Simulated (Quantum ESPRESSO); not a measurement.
Quadrupole interaction in Rb₂NaScBr₆

```
NaRb2ScBr6
1.0
    0.00000     5.57814     5.57814
    5.57814     0.00000     5.57814
    5.57814     5.57814     0.00000
Rb Na Sc Br
2 1 1 6
Direct
  0.75000   0.75000   0.75000
  0.25000   0.25000   0.25000
  0.50000   0.50000   0.50000
  0.00000   0.00000   0.00000
  0.76158   0.23842   0.23842
  0.23842   0.76158   0.76158
  0.23842   0.76158   0.23842
  0.76158   0.23842   0.76158
  0.23842   0.23842   0.76158
  0.76158   0.76158   0.23842
```
The cell comes from the Materials Project (a computed structure). It is Rb2NaScBr6 in Fm-3m; whether this form has been observed was not checked. Stability against distortions was not tested. The run has no spin polarisation.

Computed: field gradients by PBE PAW (JTH datasets; density from pw.x of a modified build of Quantum ESPRESSO, gradients reconstructed from it by a script), 30 Ha, k-mesh 4×4×4 through Γ.

| site | site symmetry | Vzz (10²¹ V/m²) | η_Q | ∣C_Q∣ (MHz) |
|---|---|---|---|---|
| Rb (atoms 1, 2) | -43m | 0 | – | 0 (⁸⁵Rb) |
| Na (atom 3) | m-3m | 0 | – | 0 (²³Na) |
| Sc (atom 4) | m-3m | 0 | – | 0 (⁴⁵Sc) |
| Br (atoms 5, 6, 7, 8, 9, 10) | 4mm | 13.10 | 0.00 | 99.1 (⁷⁹Br) |

Quadrupole moments taken as inputs (sizes, barn, from the tables of PySCF and pymatgen): ⁸⁵Rb 0.276, ²³Na 0.104, ⁴⁵Sc 0.22, ⁷⁹Br 0.313.

Convention: |Vzz| is the largest principal value, η_Q = (Vxx − Vyy)/Vzz, |C_Q| = |eQVzz/h|. Cores are frozen. Against all-electron runs on small test molecules, this scheme's |Vzz| missed by −5 % on Br.
